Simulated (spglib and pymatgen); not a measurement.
**Ho(BRh)₄: a form to analyse**

Ho(BRh)4: tetragonal, a = 5.3344 Å, b = 5.3344 Å, c = 7.4425 Å, α = 90.00°, β = 90.00°, γ = 90.00°.

Task: Compute d for (-1 3 -2) and (3 2 -1) and their interplanar angle.

Result: d(-1 3 -2) = 1.536 Å, d(3 2 -1) = 1.451 Å, angle between normals 71.6°; both lie in the zone [1 -7 -11].

Task: Give the spacings of the planes (012) and (-1 2 2) and the angle between them.

Result: d(012) = 3.052 Å, d(-1 2 2) = 2.008 Å, angle between normals 29.1°; both lie in the zone [-2 -2 1].

Task: Compute d for (2 3 -2) and (012) and their interplanar angle.

Result: d(2 3 -2) = 1.375 Å, d(012) = 3.052 Å, angle between normals 82.0°; both lie in the zone [4 -2 1].

Structure: Materials Project mp-1189784, relaxed with DFT. By spglib and pymatgen, symprec 0.01 Å.
